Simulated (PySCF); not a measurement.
Gas-phase reaction: SnHF3 + 6 H = SnH4 + 3 HF

Computed with PySCF and rigid-rotor harmonic-oscillator thermochemistry at 1 bar. † marks an energy on the PBE0/def2-TZVP geometry and frequencies; other levels use their own. MP2 and CCSD(T) freeze the core. Open shells (unrestricted): H (multiplicity 2); the rest are closed-shell singlets. Sn: scalar-relativistic def2 core potential, no spin-orbit coupling. SnHF3: computed as isolated molecules; such fragments, hydroxides, amides, oligomers or adducts are transient or little studied in the gas. MP2 isn't extrapolated to the basis-set limit; its ΔH°(298 K) is -1030.5 kJ in def2-SVP and -1111.9 kJ in def2-TZVPP. CCSD(T) isn't extrapolated to the basis-set limit; its ΔH°(298 K) is -1118.6 kJ in def2-SVP and -1184.2 kJ in def2-TZVPP. The harmonic model lacks anharmonicity and excited electronic states, which grow with temperature; levels with a mode under 35 cm⁻¹ are left out.

```csv
level,"ΔE electronic, kJ","ΔH°(298 K), kJ","ΔS°(298 K), J/K","ΔG°(2000 K), kJ"
BLYP/def2-TZVP†,-1221,-1128,-251,-507
CCSD(T)/def2-TZVPP†,-1277,-1184,-251,-563
HF/def2-TZVP†,-948,-856,-251,-235
MP2/def2-SVP†,-1123,-1030,-251,-410
PBE/def2-SVP,-1159,-1071,-253,-448
ωB97M-V/def2-TZVP†,-1239,-1146,-251,-526
ωB97X-V/def2-TZVP†,-1218,-1126,-251,-505
```
ΔH° is lowest at CCSD(T)/def2-TZVPP† and highest at HF/def2-TZVP†. No reference value is set beside these.
